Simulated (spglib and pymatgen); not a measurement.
This cell was written in a non-standard basis with a shifted origin.

```yaml
crystal:
  lattice:
    - [6.14153, 6.14153, -6.14153]
    - [0.00000, 6.14153, 0.00000]
    - [0.00000, -6.14153, 6.14153]
  atoms:
    - { symbol: As, position: [0.59753, 0.03594, 0.89341] }
    - { symbol: As, position: [0.36649, 0.80490, 0.93133] }
    - { symbol: As, position: [0.86649, 0.30490, 0.66237] }
    - { symbol: As, position: [0.09753, 0.07386, 0.16237] }
    - { symbol: Pd, position: [0.98931, 0.81950, 0.67697] }
    - { symbol: Pd, position: [0.48931, 0.29030, 0.16237] }
    - { symbol: Pd, position: [0.47471, 0.30490, 0.66237] }
    - { symbol: Pd, position: [0.97471, 0.80490, 0.14777] }
    - { symbol: Se, position: [0.09493, 0.30490, 0.66237] }
    - { symbol: Se, position: [0.59493, 0.80490, 0.38821] }
    - { symbol: Se, position: [0.36909, 0.57906, 0.43653] }
    - { symbol: Se, position: [0.86909, 0.53074, 0.16237] }
```

Reduce this cell to its standard setting and name the space group.

Cubic, point group 23, Pearson symbol cP12; the primitive cell holds 12 atoms. Sites, in one of the equivalent choices of origin:

Space group P2₁3 (No. 198); a = b = c = 6.1415 Å, α = β = γ = 90.00°

```csv
atom,site,symmetry,x,y,z
As,4a,.3.,0.6155,0.6155,0.6155
Pd,4a,.3.,0.0073,0.0073,0.0073
Se,4a,.3.,0.3871,0.3871,0.3871
```

Coordinates from mp-10849 of the Materials Project (computed, not measured). (spglib and pymatgen; tolerance 0.01 Å.)
